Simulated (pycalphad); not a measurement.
Source of the numbers: pycalphad with the COST 507 light-alloy database (1999); pressure 1 atm. These are 1990s assessments: newer ones move some temperatures and phases. Kinetics are ignored, which matters at the lower temperatures.

**Al-2.007Fe (wt.%): equilibrium cooling sequence**

```csv
T (°C),phases above,phases below
664.4,LIQUID,AL13FE4 + LIQUID
653.9,AL13FE4 + LIQUID,AL13FE4 + FCC_A1
```

Changes were sought between steps of 25 K, so a narrower field can be missed.

Database names, with the compositions (at.%) that they take in these runs: AL13FE4: Al 76 Fe 24. FCC_A1 is fcc.
